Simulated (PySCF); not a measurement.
C3H5NO. Atoms are numbered in the order given.

```xyz
10

N      2.5302     0.2501     0.4030
C      1.4773    -0.1329     0.1130
C      0.1342    -0.5704    -0.2373
C     -0.9433     0.4645     0.1146
O     -2.2216    -0.0115    -0.1753
H      0.1099    -0.7893    -1.3184
H     -0.0895    -1.5138     0.2855
H     -0.9087     0.6649     1.1962
H     -0.7165     1.4204    -0.3943
H     -2.3431    -0.0088    -1.1303
```
Charge 0, spin multiplicity 1.

Coordinates come from a PBE0-D3(BJ)/def2-SVP optimisation. Other conformers were not sampled.

Method: PySCF with SMD-B3LYP/6-31G*.

Solvation free energies are E(SMD) − E(gas) at the gas-phase geometry, for 1 M in both phases. In vacuum the dipole moment is 3.49 D.

```json
[
 {"solvent": "water", "ΔG(solv) (kcal/mol)": "-8.6", "its non-electrostatic (CDS) part": "4.3", "dipole (D)": "4.50"},
 {"solvent": "ethanol", "ΔG(solv) (kcal/mol)": "-10.0", "its non-electrostatic (CDS) part": "1.8", "dipole (D)": "4.48"},
 {"solvent": "ethylethanoate", "ΔG(solv) (kcal/mol)": "[?]", "its non-electrostatic (CDS) part": "[?]", "dipole (D)": "[?]"}
]
```

Task: Complete the blanks. (Estimate from the structure and the level; the computed values follow.)

Result: 
- ethylethanoate, ΔG(solv) (kcal/mol): -7.5
- ethylethanoate, its non-electrostatic (CDS) part: -0.4
- ethylethanoate, dipole (D): 4.25
